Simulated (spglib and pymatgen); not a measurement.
**Nd(CrB₃)₂: a form to analyse**

```
Nd(CrB3)2
1.0
   -1.55310     3.28343     4.17340
    1.55310    -3.28343     4.17340
    1.55310     3.28343    -4.17340
Nd Cr B
1 2 6
Cartesian
  0.00000   3.28343   0.00000
  0.00000   0.00000   7.06290
  0.00000   0.00000   1.28390
  1.55310   0.91522   0.00000
  0.00000   2.36821   4.17340
  1.55310   1.54683   1.64874
  0.00000   1.73661   2.52466
  0.00000   1.73661   5.82214
  1.55310   1.54683  -1.64874
```

Task: Give the reciprocal lattice vectors (with 2π) and the volume of the Brillouin zone.

Result: rows in 1/Å:
```
0.0000  0.9568  0.7528
2.0228  0.0000  0.7528
2.0228  0.9568  0.0000
```

Zone volume 2.914 Å⁻³.

Task: How many irreducible k-points remain of a Γ-centred 12×12×12 mesh, with time reversal?

Result: 280 of 1728.

Coordinates from mp-1078775 of the Materials Project (computed, not measured). Analysis: spglib and pymatgen, 0.01 Å.
